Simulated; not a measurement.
Worked example: self-consistent single point of CdS (R3m, 2 atoms in the cell) in the unnamed code.

Method of the run: PBE (plane waves, PAW; the unnamed code).

The change in words: lattice scaled by 0.98; kpoints.mp_grid.grid: 7 7 7 → 19 19 19. Reference geometry:
```
CELL_PARAMETERS angstrom
      0.00000     2.89545     2.89545
      2.89545     0.00000     2.89545
      2.89545     2.89545     0.00000
ATOMIC_POSITIONS crystal
  Cd 0.00498 0.00498 0.00498
  S  0.25000 0.25000 0.25000
```

Reference input (self-consistent single point, DFT, PBE, plane waves, default PAW files): basis.ecutwfc = 420 eV; kpoints.mp_grid.grid = 7 7 7; hamiltonian.xc = pbe; hamiltonian.pseudopotentials = {kind: paw} (the program's default PAW files); scf.occupations.method = fermi_dirac; scf.occupations.width = 0.02 eV. This run's input differs from it in these lines:

Input for the unnamed code:
```diff
@@ -2,5 +2,5 @@
   lattice:
-    - [0.000000, 2.895450, 2.895450]
-    - [2.895450, 0.000000, 2.895450]
-    - [2.895450, 2.895450, 0.000000]
+    - [0.000000, 2.837541, 2.837541]
+    - [2.837541, 0.000000, 2.837541]
+    - [2.837541, 2.837541, 0.000000]
   atoms:
@@ -11,3 +11,3 @@
 kpoints:
-  mp_grid: { grid: [7, 7, 7] }
+  mp_grid: { grid: [19, 19, 19] }
 hamiltonian:
```

Log, with long lists cut:

```
SCF iter   1: F=—  HF=-9157.654883 eV  |F-HF|=—  |Δ(HF+E_count)|=         —  Δρ=6.25e-4  dr2=1.59e-4  ethr=1.77e-3  ⟨swp⟩=5.9  Hψ=60119  notcnv=0
all-band conjugate gradients solve this SCF's bands
preconditioner: auto → none
SCF iter   2: F=—  HF=-9157.655507 eV  |F-HF|=—  |Δ(HF+E_count)|=   6.24e-4  Δρ=3.31e-4  dr2=3.01e-5  ethr=6.11e-7  ⟨swp⟩=2.7  Hψ=26531  notcnv=0
SCF iter   3: F=—  HF=-9157.655543 eV  |F-HF|=—  |Δ(HF+E_count)|=   3.58e-5  Δρ=1.17e-4  dr2=3.12e-6  ethr=1.16e-7  ⟨swp⟩=2.7  Hψ=22197  notcnv=0
SCF iter   4: F=—  HF=-9157.655568 eV  |F-HF|=—  |Δ(HF+E_count)|=   2.50e-5  Δρ=3.29e-5  dr2=2.90e-7  ethr=1.20e-8  ⟨swp⟩=2.0  Hψ=17420  notcnv=0
iter 5 did not close the SCF: its close was put off for the readings that it lacked (scf_convergence_deferred on its scf_iter line)
SCF iter   5: F=-9157.655570 eV  HF=-9157.655570 eV  |F-HF|=7.38e-8  |Δ(HF+E_count)|=   1.99e-6  Δρ=9.22e-6  dr2=4.20e-8  ethr=1.11e-9  ⟨swp⟩=2.0  Hψ=17420  notcnv=0
SCF iter   6: F=-9157.655570 eV  HF=-9157.655570 eV  |F-HF|=1.11e-9  |Δ(HF+E_count)|=   9.05e-8  Δρ=4.29e-6  dr2=4.95e-9  ethr=1.61e-10  ⟨swp⟩=2.0  Hψ=40200  notcnv=0
SCF 1 converged in 6 iterations: F = -9157.655570 eV  dr2 = 4.95e-9
Free energy (F): -9157.655570 eV
Internal energy: -9157.655570 eV  (E = F + TS)
E sigma→0 (E₀):  -9157.655570 eV
Fermi energy:    8.818860 eV
--- Forces (eV/Å), atoms counted from 1 ---
  atom   1  Cd    -0.21468945    -0.21468945    -0.21468945
  atom   2  S      0.21468598     0.21468598     0.21468598
--- Stress (GPa, compression-positive) ---
        9.443964       1.112996       1.112996
        1.112996       9.443964       1.112996
        1.112996       1.112996       9.443964
  P = ⅓ Tr σ = 9.4440 GPa (94.440 kbar)
  The stress holds the Pulay correction. Without it, at fixed plane waves, as pw.x and ABINIT print it: P = 9.4033 GPa
```

The run converged in 6 iterations. Against the reference run the free energy rises by 60.2 meV/atom, the pressure goes from 4.43 to 9.44 GPa, the largest force goes from 0.309 to 0.372 eV/Å and the gap on the mesh goes from 1.186 to 1.315 eV.

The starting cell has typed, rounded lattice constants, without a prior relaxation at this level. Its lattice was rescaled by up to half a per cent. One atom was moved a little off its site on purpose. For this run, on top of that: lattice scaled by 0.98. With a pressure of about 9 GPa the cell is away from its equilibrium volume at this level. The unnamed code's pressure includes its estimate of the finite-basis (Pulay) stress.

Cost on one core of a shared machine: roughly 30 s.
